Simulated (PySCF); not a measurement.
Ligand exchange on a metal centre used in film growth or etching (Hf OH-NH2). All species are isolated molecules in the gas phase. One relaxed conformer stands for each flexible species; it need not be the lowest.

The HOMO from two functionals at the same geometries (BP86-D3(BJ)/def2-SVP), both in PySCF: PBE-D3(BJ)/def2-TZVP and TPSSh-D3(BJ)/def2-TZVP. 

```json
[
 {"species": "0 of 4 OH replaced by NH2 ([Hf(OH)4])", "PBE-D3(BJ)/def2-TZVP (eV)": "-6.71", "TPSSh-D3(BJ)/def2-TZVP (eV)": "-7.46"},
 {"species": "2 of 4 OH replaced by NH2", "PBE-D3(BJ)/def2-TZVP (eV)": "-5.26", "TPSSh-D3(BJ)/def2-TZVP (eV)": "-5.87"},
 {"species": "3 of 4 OH replaced by NH2 ([Hf(OH)(NH2)3])", "PBE-D3(BJ)/def2-TZVP (eV)": "-5.26", "TPSSh-D3(BJ)/def2-TZVP (eV)": "-5.87"},
 {"species": "4 of 4 OH replaced by NH2 ([Hf(NH2)4])", "PBE-D3(BJ)/def2-TZVP (eV)": "-5.27", "TPSSh-D3(BJ)/def2-TZVP (eV)": "-5.88"}
]
```

Over these rows, drawn at random from the members with no instability flagged (it was tested for open shells, ions and some series alone), PBE minus TPSSh-D3(BJ): mean +0.64 eV, from +0.60 eV to +0.75 eV.
